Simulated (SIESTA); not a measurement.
## Effort and miss along a sweep of MeshCutoff: P2O5 (R3c, 28 atoms in the cell)

Cell: a = 7.5593 Å, b = 7.5593 Å, c = 7.5593 Å, α = 87.00°, β = 87.00°, γ = 87.00°.

Computed with SIESTA 5.4.2 with LDA PW92, numerical atomic orbitals DZP, PseudoDojo LDA standard norm-conserving potentials (rewritten from UPF to PSML).

Base settings: XC.functional = LDA; XC.authors = PW92; potentials = PseudoDojo LDA standard; PAO.BasisSize = DZP; PAO.EnergyShift = 0.005 Ry; MeshCutoff = 300 Ry; kgrid.MonkhorstPack = 3 3 3; OccupationFunction = FD; ElectronicTemperature = 1160.45 K; MaxSCFIterations = 150.

Misses are taken against the tightest run, 600 Ry (700 Ry used), which need not be fully converged itself.

Core times come from one kind of shared machine and are given to one figure; runs under 30 s give none.

The starting cell comes from a database of published, mostly measured structures (it also holds non-ambient and calculated ones), without a prior relaxation at this level. Its lattice was rescaled by a random factor within 2.5 % of one. Values carry the incompleteness of an atom-centred basis. In the base run, forces exceed 1 eV/Å.

```
MeshCutoff            largest difference in the force on any atom (eV/Å)  core time / reference (rough)
--------------------  --------------------------------------------------  -----------------------------
120 Ry (122 Ry used)                                               0.061                            0.1
150 Ry (175 Ry used)                                               0.019                            0.2
180 Ry (199 Ry used)                                               0.007                            0.3
210 Ry (252 Ry used)                                               0.003                            0.4
240 Ry (252 Ry used)                                               0.003                            0.4
270 Ry (311 Ry used)                                               0.002                            0.5
300 Ry (311 Ry used)                                               0.002                            0.3
345 Ry (394 Ry used)                                               0.002                            0.5
390 Ry (394 Ry used)                                               0.002                            0.5
450 Ry (486 Ry used)                                               0.002                            0.7
525 Ry (567 Ry used)                                               0.002                            0.7
600 Ry (700 Ry used)                                               0.000                              1
```

Coarsest setting among those run that, with all tighter ones, holds the force on any atom within 0.01 eV/Å of the reference: 180 Ry (199 Ry used), off by 0.0066 eV/Å; it needs about 0.3 of the reference's time.

Coarsest setting among those run that, with all tighter ones, holds the force on any atom within 0.005 eV/Å of the reference: 210 Ry (252 Ry used), off by 0.0031 eV/Å; it needs about 0.4 of the reference's time.

The step from 120 Ry (122 Ry used) to 240 Ry (252 Ry used): it takes the miss in the force on any atom from 0.061 to 0.0031 eV/Å, for roughly 3 times the time.
